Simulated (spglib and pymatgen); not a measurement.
## InSbO4: one structure

An unreduced description of a crystal follows.

```
CELL_PARAMETERS angstrom
      1.39833     0.00000    -7.30062
     -8.92032     5.24456     7.30062
      7.52199     0.00000     0.00000
ATOMIC_POSITIONS crystal
  In 0.79450 0.37032 0.79766
  In 0.56070 0.85398 0.59786
  In 0.07704 0.87032 0.61420
  In 0.27816 0.35398 0.78132
  O  0.00955 0.00759 0.27067
  O  0.62781 0.66618 0.44463
  O  0.94969 0.69041 0.70944
  O  0.56203 0.19041 0.34260
  O  0.06041 0.18075 0.86688
  O  0.13653 0.50759 0.41573
  O  0.40551 0.53389 0.68608
  O  0.34565 0.21671 0.12485
  O  0.43199 0.68075 0.16584
  O  0.79317 0.03389 0.05292
  O  0.83545 0.16618 0.55895
  O  0.72739 0.55812 0.95089
  O  0.51975 0.05812 0.83657
  O  0.21867 0.71671 0.97979
  O  0.29479 0.04355 0.52864
  O  0.92321 0.54355 0.22968
  Sb 0.74446 0.36488 0.28193
  Sb 0.23900 0.35942 0.27647
  Sb 0.11620 0.86488 0.11905
  Sb 0.61074 0.85942 0.11359
```

Question: Reduce this cell to its standard setting and name the space group.

Answer: Monoclinic, point group 2/m, Pearson symbol mP24; the primitive cell holds 24 atoms. Sites, in one of the equivalent choices of origin:

Space group P2₁/c (No. 14); a = 7.5220 Å, b = 5.2446 Å, c = 7.4333 Å, α = γ = 90.00°, β = 100.84°

```json
[
 {"atom": "In", "site": "4e", "symmetry": "1", "x": "0.1583", "y": "0.2582", "z": "0.3587"},
 {"atom": "Sb", "site": "4e", "symmetry": "1", "x": "0.6686", "y": "0.2527", "z": "0.3141"},
 {"atom": "O", "site": "4e", "symmetry": "1", "x": "0.1928", "y": "0.4460", "z": "0.1038"},
 {"atom": "O", "site": "4e", "symmetry": "1", "x": "0.1005", "y": "0.9314", "z": "0.1858"},
 {"atom": "O", "site": "4e", "symmetry": "1", "x": "0.6775", "y": "0.1046", "z": "0.0635"},
 {"atom": "O", "site": "4e", "symmetry": "1", "x": "0.4334", "y": "0.0783", "z": "0.3062"}
]
```

Coordinates from mp-1212067 of the Materials Project (computed, not measured). Worked out with spglib and pymatgen to 0.01 Å.
